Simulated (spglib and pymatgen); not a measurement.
```cif
data_Ca10P16
_chemical_formula_sum 'Ca10 P16'
_space_group_name_H-M_alt 'C2/m'
_space_group_IT_number 12
_space_group_name_Hall '-C 2y'
_cell_length_a 6.91461
_cell_length_b 11.90112
_cell_length_c 7.49592
_cell_angle_alpha 90.000
_cell_angle_beta 108.147
_cell_angle_gamma 90.000
loop_
_space_group_symop_operation_xyz
  'x, y, z'
  '-x, -y, -z'
  '-x, y, -z'
  'x, -y, z'
  'x+1/2, y+1/2, z'
  '-x+1/2, -y+1/2, -z'
  '-x+1/2, y+1/2, -z'
  'x+1/2, -y+1/2, z'
loop_
_atom_site_label
_atom_site_type_symbol
_atom_site_symmetry_multiplicity
_atom_site_Wyckoff_symbol
_atom_site_fract_x
_atom_site_fract_y
_atom_site_fract_z
_atom_site_occupancy
Ca1 Ca 2 d 0.00000 0.50000 0.50000 1
Ca2 Ca 4 h 0.50000 0.32462 0.50000 1
Ca3 Ca 4 g 0.00000 0.33464 0.00000 1
P1 P 4 i 0.22067 0.00000 0.75791 1
P2 P 8 j 0.23082 0.15198 0.23966 1
P3 P 4 i 0.05224 0.00000 0.16301 1
```

Task: Decompose the zone-centre vibrations into irreducible representations and say which are IR or Raman active.

Result: Point group 2/m, 13 atoms in the primitive cell, 39 modes. Γ = 9Ag + 9Bg + 8Au + 13Bu. Acoustic: Au + 2Bu. IR active: 7Au + 11Bu. Raman active: 9Ag + 9Bg. Silent: none. (Labels as in phonopy's character tables, standard setting.)

Structure: Materials Project mp-28879, relaxed with DFT. Analysis: spglib and pymatgen, 0.01 Å.
